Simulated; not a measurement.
Worked example: relaxation of cell and atoms of ZnF2 (P4_2/mnm, 6 atoms in the cell).

Method of the run: PBE (plane waves, PAW).

```
CELL_PARAMETERS angstrom
      4.70000     0.00000     0.00000
      0.00000     4.70000     0.00000
      0.00000     0.00000     3.13000
ATOMIC_POSITIONS crystal
  Zn 0.00000 0.00000 0.00000
  Zn 0.50000 0.50000 0.50000
  F  0.30300 0.30300 0.00000
  F  0.80300 0.19700 0.50000
  F  0.19700 0.80300 0.50000
  F  0.69700 0.69700 0.00000
```

Reference input (self-consistent single point, DFT, PBE, plane waves, default PAW files): basis.ecutwfc = 420 eV; kpoints.mp_grid.grid = 5 5 7; hamiltonian.xc = pbe; hamiltonian.pseudopotentials = {kind: paw} (the program's default PAW files); scf.occupations.method = fermi_dirac; scf.occupations.width = 0.01 eV. This run's input differs from it in these lines:

```diff
@@ -22,2 +22,4 @@
   occupations: { method: fermi_dirac, width: 0.01 }
+relax:
+  cell: {}
 output:
```

Output, abridged:

```
   [... SCF lines of the steps left out ...]
relax step   1: F+E_penalty+E_count = -9874.12047040 eV  Δ(F+E_penalty+E_count) = +0.000e0 eV  max|allowed force component| = 1.401e-2 eV/Å  Δτ_max = 0.0000 Å  P = +6.384 GPa  Ω = 69.142 Å³  (6 SCF iters, dr2 threshold 1.00e-7 eV, accepted)
relax step   2: F+E_penalty+E_count = -9874.16291984 eV  Δ(F+E_penalty+E_count) = -4.245e-2 eV  max|allowed force component| = 8.720e-3 eV/Å  Δτ_max = 0.0006 Å  P = +2.916 GPa  Ω = 70.949 Å³  energy of the carried Pulay correction = -9.484e-3 eV  (7 [...]
   [... lines left out ...]
relax step   8: F+E_penalty+E_count = -9874.19296749 eV  Δ(F+E_penalty+E_count) = +2.592e-4 eV  max|allowed force component| = 8.014e-5 eV/Å  Δτ_max = 0.0002 Å  P = +0.000 GPa  Ω = 73.159 Å³  energy of the carried Pulay correction = -2.335e-3 eV  (5 [...]
relax step   9: F+E_penalty+E_count = -9874.19554470 eV  Δ(F+E_penalty+E_count) = -2.577e-3 eV  max|allowed force component| = 1.300e-4 eV/Å  Δτ_max = 0.0000 Å  P = +0.026 GPa  Ω = 73.159 Å³  stress off target by 3.92e-2 GPa  SCF on the basis [...]
basis re-selected at this cell: Δ(F+E_penalty+E_count) = -2.577e-3 eV, ΔP = +0.026 GPa vs the last step
the relaxation is at rest under the 16 symmetry operations that the run kept from its start: a minimum is not shown …
Free energy (F): -9874.195545 eV
Internal energy: -9874.195545 eV  (E = F + TS)
E sigma→0 (E₀):  -9874.195545 eV
Fermi energy:    4.669352 eV
--- Forces (eV/Å), atoms counted from 1 ---
  atom   1  Zn     0.00000000     0.00000000     0.00000000
  atom   2  Zn     0.00000000     0.00000000     0.00000000
   [... lines left out ...]
  cell:  # Å, volume = 73.1591 Å³
   [... lines left out ...]
    - { symbol: Zn, position: [0.5000000000000001, 0.5000000000000001, 0.5] }
    - { symbol: F, position: [0.3043763516208067, 0.3043763516208067, 0.0] }
    - { symbol: F, position: [0.8043763516208067, 0.19562364837919333, 0.5] }
    - { symbol: F, position: [0.19562364837919333, 0.8043763516208067, 0.5] }
    - { symbol: F, position: [0.6956236483791933, 0.6956236483791933, 0.0] }
```

The run converged. 

Summary of the result:
- Free energy E − TS (on the zero of these files) = -9874.1955 eV
- Top of the valence band (on the code's own zero) = 2.90 eV
- Gap on the k-point mesh = 3.53 eV
- Pressure = 0.03 GPa
- Final cell = a = 4.7997 Å, b = 4.7997 Å, c = 3.1757 Å, α = 90.00°, β = 90.00°, γ = 90.00°
- Final volume per atom = 12.19 Å³
- Relaxation steps = 9

The starting cell has typed, rounded lattice constants, without a prior relaxation at this level. The relaxation keeps the symmetry of its start, so its end need not be a minimum. The program's pressure includes its estimate of the finite-basis (Pulay) stress. Without the estimate this run gives -0.77 GPa.

Cost on one core of a shared machine: roughly 30 s.

Keys are those of the program.
